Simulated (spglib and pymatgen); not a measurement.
Cd₅Cu₂: a form to analyse

```cif
data_Cd20Cu8
_chemical_formula_sum 'Cd20 Cu8'
_space_group_name_H-M_alt 'P63/mmc'
_space_group_IT_number 194
_space_group_name_Hall '-P 6c 2c'
_cell_length_a 8.17155
_cell_length_b 8.17155
_cell_length_c 8.85299
_cell_angle_alpha 90.000
_cell_angle_beta 90.000
_cell_angle_gamma 120.000
loop_
_atom_site_label
_atom_site_type_symbol
_atom_site_symmetry_multiplicity
_atom_site_Wyckoff_symbol
_atom_site_fract_x
_atom_site_fract_y
_atom_site_fract_z
_atom_site_occupancy
Cd1 Cd 12 k 0.40810 0.20405 0.04143 1
Cd2 Cd 6 h 0.07491 0.53746 0.25000 1
Cd3 Cd 2 a 0.00000 0.00000 0.00000 1
Cu1 Cu 6 h 0.11015 0.22030 0.25000 1
Cu2 Cu 2 d 0.66667 0.33333 0.25000 1
```

### Question
Compute the powder pattern for Ag Kα radiation (λ = 0.560885 Å).

### Answer
Simulated powder pattern, Ag Kα, λ = 0.560885 Å (kinematic, ideal powder, no thermal factors, no anomalous dispersion; the 30 strongest lines at most, above 1 %, up to 2θ = 30°):

```json
[
 {"2θ (°)": "8.57", "d (Å)": "3.753", "I/Imax (%)": "3.9", "hkl": "(1 0 -1 2)"},
 {"2θ (°)": "11.65", "d (Å)": "2.764", "I/Imax (%)": "22", "hkl": "(2 0 -2 2)"},
 {"2θ (°)": "11.82", "d (Å)": "2.724", "I/Imax (%)": "16", "hkl": "(1 0 -1 3)"},
 {"2θ (°)": "12.04", "d (Å)": "2.675", "I/Imax (%)": "16", "hkl": "(2 1 -3 0)"},
 {"2θ (°)": "12.58", "d (Å)": "2.560", "I/Imax (%)": "5.9", "hkl": "(2 1 -3 1)"},
 {"2θ (°)": "13.66", "d (Å)": "2.359", "I/Imax (%)": "9.7", "hkl": "(3 0 -3 0)"},
 {"2θ (°)": "14.07", "d (Å)": "2.289", "I/Imax (%)": "100", "hkl": "(2 1 -3 2)"},
 {"2θ (°)": "14.13", "d (Å)": "2.279", "I/Imax (%)": "39", "hkl": "(3 0 -3 1)"},
 {"2θ (°)": "14.22", "d (Å)": "2.266", "I/Imax (%)": "27", "hkl": "(2 0 -2 3)"},
 {"2θ (°)": "14.56", "d (Å)": "2.213", "I/Imax (%)": "21", "hkl": "(0004)"},
 {"2θ (°)": "15.78", "d (Å)": "2.043", "I/Imax (%)": "17", "hkl": "(2 2 -4 0)"},
 {"2θ (°)": "16.27", "d (Å)": "1.982", "I/Imax (%)": "3.8", "hkl": "(2 1 -3 3)"},
 {"2θ (°)": "18.79", "d (Å)": "1.718", "I/Imax (%)": "2.9", "hkl": "(1 0 -1 5)"},
 {"2θ (°)": "20.40", "d (Å)": "1.583", "I/Imax (%)": "3.3", "hkl": "(2 0 -2 5)"},
 {"2θ (°)": "21.25", "d (Å)": "1.521", "I/Imax (%)": "2.9", "hkl": "(4 1 -5 1)"},
 {"2θ (°)": "21.53", "d (Å)": "1.501", "I/Imax (%)": "8.0", "hkl": "(2 2 -4 4)"},
 {"2θ (°)": "22.74", "d (Å)": "1.422", "I/Imax (%)": "18", "hkl": "(3 2 -5 3)"},
 {"2θ (°)": "22.85", "d (Å)": "1.416", "I/Imax (%)": "25", "hkl": "(3 0 -3 5)"},
 {"2θ (°)": "22.86", "d (Å)": "1.415", "I/Imax (%)": "3.8", "hkl": "(5 0 -5 0)"},
 {"2θ (°)": "23.77", "d (Å)": "1.362", "I/Imax (%)": "15", "hkl": "(3 3 -6 0)+(2 0 -2 6)"},
 {"2θ (°)": "24.01", "d (Å)": "1.348", "I/Imax (%)": "23", "hkl": "(5 0 -5 2)"},
 {"2θ (°)": "25.07", "d (Å)": "1.292", "I/Imax (%)": "4.2", "hkl": "(2 1 -3 6)"},
 {"2θ (°)": "26.04", "d (Å)": "1.245", "I/Imax (%)": "2.6", "hkl": "(1 0 -1 7)"},
 {"2θ (°)": "27.24", "d (Å)": "1.191", "I/Imax (%)": "5.8", "hkl": "(2 0 -2 7)"},
 {"2θ (°)": "27.76", "d (Å)": "1.169", "I/Imax (%)": "3.2", "hkl": "(6 0 -6 1)"},
 {"2θ (°)": "27.80", "d (Å)": "1.167", "I/Imax (%)": "5.8", "hkl": "(5 1 -6 3)"},
 {"2θ (°)": "27.89", "d (Å)": "1.164", "I/Imax (%)": "4.7", "hkl": "(4 1 -5 5)"},
 {"2θ (°)": "27.98", "d (Å)": "1.160", "I/Imax (%)": "11", "hkl": "(3 3 -6 4)"},
 {"2θ (°)": "28.86", "d (Å)": "1.125", "I/Imax (%)": "3.9", "hkl": "(4 3 -7 2)"},
 {"2θ (°)": "28.90", "d (Å)": "1.124", "I/Imax (%)": "2.6", "hkl": "(5 2 -7 1)"}
]
```

Structure: Materials Project mp-30696, relaxed with DFT. By spglib and pymatgen, symprec 0.01 Å.
